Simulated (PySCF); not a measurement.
Gas-phase reaction: SiCl3 + ClF + SiF3 = 2 SiCl2F2

Energies from PySCF (xtb for GFN2), thermal terms from the rigid-rotor harmonic-oscillator model, ideal gas at 1 bar. † marks an energy on the PBE0/def2-TZVP geometry and frequencies; other levels use their own. MP2 and CCSD(T) freeze the core. 6-31G* has spherical d functions here. Open shells (unrestricted): SiCl3 (multiplicity 2), SiF3 (multiplicity 2); the rest are closed-shell singlets. GFN2 has no spin-polarisation term. MP2 isn't extrapolated to the basis-set limit; its ΔH°(298 K) is -891.9 kJ in def2-SVP and -907.7 kJ in def2-TZVPP. CCSD(T) isn't extrapolated to the basis-set limit; its ΔH°(298 K) is -868.1 kJ in def2-SVP and -885.9 kJ in def2-TZVPP. The harmonic model lacks anharmonicity and excited electronic states, which grow with temperature; levels with a mode under 35 cm⁻¹ are left out.

ΔH° and ΔS° at 298 K: CCSD(T)/def2-TZVPP† -886 kJ, -175 J/K; GFN2-xTB -739 kJ, -166 J/K; HF/6-31G* -838 kJ, -176 J/K; MP2/def2-TZVPP† -908 kJ, -175 J/K; PBE/def2-SVP -816 kJ, -174 J/K; PBE/def2-TZVP† -808 kJ, -175 J/K.

Problem. With the heat capacities included, give log10 K (1 bar) at 1200, 1400, 1600, 1800, 2500 K from CCSD(T)/def2-TZVPP†, GFN2-xTB, HF/6-31G*, MP2/def2-TZVPP†, PBE/def2-SVP, PBE/def2-TZVP†.

Solution. 
```json
[
 {"T (K)": "1200", "CCSD(T)/def2-TZVPP†": "29.7", "GFN2-xTB": "23.7", "HF/6-31G*": "27.5", "MP2/def2-TZVPP†": "30.6", "PBE/def2-SVP": "26.6", "PBE/def2-TZVP†": "26.3"},
 {"T (K)": "1400", "CCSD(T)/def2-TZVPP†": "24.2", "GFN2-xTB": "19.2", "HF/6-31G*": "22.3", "MP2/def2-TZVPP†": "25.0", "PBE/def2-SVP": "21.6", "PBE/def2-TZVP†": "21.3"},
 {"T (K)": "1600", "CCSD(T)/def2-TZVPP†": "20.1", "GFN2-xTB": "15.8", "HF/6-31G*": "18.5", "MP2/def2-TZVPP†": "20.9", "PBE/def2-SVP": "17.9", "PBE/def2-TZVP†": "17.6"},
 {"T (K)": "1800", "CCSD(T)/def2-TZVPP†": "17.0", "GFN2-xTB": "13.2", "HF/6-31G*": "15.5", "MP2/def2-TZVPP†": "17.6", "PBE/def2-SVP": "14.9", "PBE/def2-TZVP†": "14.7"},
 {"T (K)": "2500", "CCSD(T)/def2-TZVPP†": "9.9", "GFN2-xTB": "7.3", "HF/6-31G*": "8.8", "MP2/def2-TZVPP†": "10.4", "PBE/def2-SVP": "8.5", "PBE/def2-TZVP†": "8.3"}
]
```
